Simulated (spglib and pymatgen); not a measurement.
The cell below is in an arbitrary setting: basis, origin, orientation and order of atoms are not standard.

```cif
data_Ga9Pt2Tm3
_chemical_formula_sum 'Ga9 Pt2 Tm3'
_space_group_name_H-M_alt 'P 1'
_space_group_IT_number 1
_cell_length_a 8.14082
_cell_length_b 8.14082
_cell_length_c 16.18454
_cell_angle_alpha 107.878
_cell_angle_beta 150.958
_cell_angle_gamma 97.342
loop_
_space_group_symop_operation_xyz
  'x, y, z'
loop_
_atom_site_label
_atom_site_type_symbol
_atom_site_fract_x
_atom_site_fract_y
_atom_site_fract_z
_atom_site_occupancy
Ga1 Ga 0.22091 0.22408 0.43471 1
Ga2 Ga 0.82897 0.70393 0.52262 1
Ga3 Ga 0.77239 0.01819 0.78030 1
Ga4 Ga 0.08665 0.70393 0.78030 1
Ga5 Ga 0.51471 0.01819 0.52262 1
Ga6 Ga 0.30068 0.36106 0.65146 1
Ga7 Ga 0.65441 0.22408 0.86821 1
Ga8 Ga 0.94695 0.49804 0.43471 1
Ga9 Ga 0.38045 0.49804 0.86821 1
Pt1 Pt 0.10341 0.86106 0.95419 1
Pt2 Pt 0.49795 0.86106 0.34873 1
Tm1 Tm 0.49147 0.67027 0.15146 1
Tm2 Tm 0.80068 0.36106 0.15146 1
Tm3 Tm 0.10989 0.05185 0.15146 1
```

### Question
Find the space group, the conventional cell and the occupied Wyckoff positions.

### Answer
Orthorhombic, point group mmm, Pearson symbol oI28; the primitive cell holds 14 atoms. Sites, in one of the equivalent choices of origin:

Space group Immm (No. 71); a = 4.216 Å, b = 9.891 Å, c = 12.226 Å, α = 90.00°, β = 90.00°, γ = 90.00°

```
atom  site  symmetry       x       y       z
----  ----  --------  ------  ------  ------
Tm      2a       mmm  0.0000  0.0000  0.0000
Tm      4i       mm2  0.0000  0.0000  0.3092
Ga      2d       mmm  0.0000  0.5000  0.0000
Ga      8l       m..  0.0000  0.3712  0.3429
Ga      8l       m..  0.0000  0.2833  0.1370
Pt      4h       m2m  0.0000  0.1973  0.5000
```

Structure: Materials Project mp-1103880, relaxed with DFT. (spglib and pymatgen; tolerance 0.01 Å.)
